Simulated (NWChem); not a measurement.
System: C3H6OSi; SMILES C=C1C[SiH2]O1

```xyz
11

C      0.1536     2.2154     0.0000
C      0.0203     0.8901     0.0000
C     -1.2224     0.0073     0.0000
Si     0.0576    -1.3739     0.0000
O      1.0789     0.0007     0.0000
H     -0.7300     2.8540     0.0000
H      1.1447     2.6726     0.0000
H     -1.8509     0.1192     0.8958
H     -1.8509     0.1192    -0.8958
H      0.2087    -2.2175     1.2183
H      0.2087    -2.2175    -1.2183
```
Atoms are numbered in this order, from 1.

All runs: NWChem. The geometry was optimised at PBE0/def2-SVP. Level: PBE0/def2-SVP with SMD (1 M gas to 1 M solution), gas-phase geometry. Reactions with the solvent are ignored.

For solvent water:

| Item | Result |
|---|---|
| solvation free energy (kcal/mol) | -1.3 |
| cavity-dispersion-structure term (kcal/mol) | 3.7 |
| dipole in solution (D) | 3.03 |

Estimate the same quantities for solvent toluene.

solvation free energy (kcal/mol): -3.1
cavity-dispersion-structure term (kcal/mol): -1.1
dipole in solution (D): 2.57
